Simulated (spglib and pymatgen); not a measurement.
Space group I-4m2 (No. 119); a = b = 4.284 Å, c = 10.382 Å, α = β = γ = 90.00°

| atom | site | symmetry | x | y | z |
|---|---|---|---|---|---|
| La | 2a | -4m2 | 0.0000 | 0.0000 | 0.0000 |
| Ge | 4e | 2mm. | 0.0000 | 0.0000 | 0.3697 |
| Ru | 2c | -4m2 | 0.0000 | 0.5000 | 0.2500 |
| Ir | 2d | -4m2 | 0.5000 | 0.0000 | 0.2500 |

**Question.** List all atoms of the conventional cell.

**Answer.** 10 atoms, in fractional coordinates:

```csv
atom,x,y,z
La,0.0000,0.0000,0.0000
La,0.5000,0.5000,0.5000
Ge,0.0000,0.0000,0.3697
Ge,0.0000,0.0000,0.6303
Ge,0.5000,0.5000,0.1303
Ge,0.5000,0.5000,0.8697
Ru,0.0000,0.5000,0.2500
Ru,0.5000,0.0000,0.7500
Ir,0.0000,0.5000,0.7500
Ir,0.5000,0.0000,0.2500
```

Structure: Materials Project mp-1222835, relaxed with DFT. (spglib and pymatgen; tolerance 0.01 Å.)
